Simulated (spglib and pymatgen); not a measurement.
# Rb2MnF5: one structure

Data:

```
Rb2MnF5
1.0
    5.98546     0.00000     0.00000
    0.00000     5.98546     0.00000
    0.00000     0.00000     4.16372
Rb Mn F
2 1 5
Cartesian
  0.00000   2.99273   2.08186
  2.99273   0.00000   2.08186
  0.00000   0.00000   0.00000
  0.00000   0.00000   2.08186
  4.66555   4.66555   0.00000
  1.31991   1.31991   0.00000
  1.31991   4.66555   0.00000
  4.66555   1.31991   0.00000
```

Q: Reduce this cell to its standard setting and name the space group.

A: Tetragonal, point group 4/mmm, Pearson symbol tP8; the primitive cell holds 8 atoms. Sites, in one of the equivalent choices of origin:

Space group P4/mmm (No. 123); a = 5.985 Å, b = 5.985 Å, c = 4.164 Å, α = 90.00°, β = 90.00°, γ = 90.00°

| atom | site | symmetry | x | y | z |
|---|---|---|---|---|---|
| Rb | 2e | mmm. | 0.0000 | 0.5000 | 0.5000 |
| Mn | 1a | 4/mmm | 0.0000 | 0.0000 | 0.0000 |
| F | 1b | 4/mmm | 0.0000 | 0.0000 | 0.5000 |
| F | 4j | m.2m | 0.2205 | 0.2205 | 0.0000 |

The structure is the DFT-relaxed one (GGA, GGA+U or r2SCAN) of Materials Project entry mp-555014. (spglib and pymatgen; tolerance 0.01 Å.)
